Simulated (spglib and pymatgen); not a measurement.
```cif
data_Be27Ti9
_chemical_formula_sum 'Ti9 Be27'
_space_group_name_H-M_alt 'R-3m :H'
_space_group_IT_number 166
_space_group_name_Hall '-R 3 2"'
_cell_length_a 4.48669
_cell_length_b 4.48669
_cell_length_c 21.17673
_cell_angle_alpha 90.000
_cell_angle_beta 90.000
_cell_angle_gamma 120.000
loop_
_atom_site_label
_atom_site_type_symbol
_atom_site_symmetry_multiplicity
_atom_site_Wyckoff_symbol
_atom_site_fract_x
_atom_site_fract_y
_atom_site_fract_z
_atom_site_occupancy
Ti1 Ti 6 c 0.00000 0.00000 0.14227 1
Ti2 Ti 3 a 0.00000 0.00000 0.00000 1
Be1 Be 18 h 0.50093 0.00186 0.08115 1
Be2 Be 6 c 0.00000 0.00000 0.33377 1
Be3 Be 3 b 0.00000 0.00000 0.50000 1
```

How many optical modes are there at Γ, of which symmetry, and which show in IR and Raman spectra?

Point group -3m, 12 atoms in the primitive cell, 36 modes. Γ = 4A1g + A2g + 5Eg + A1u + 6A2u + 7Eu. Acoustic: A2u + Eu. IR active: 5A2u + 6Eu. Raman active: 4A1g + 5Eg. Silent: A2g + A1u. (Labels as in phonopy's character tables, standard setting.)

Coordinates from mp-1103465 of the Materials Project (computed, not measured). (spglib and pymatgen; tolerance 0.01 Å.)
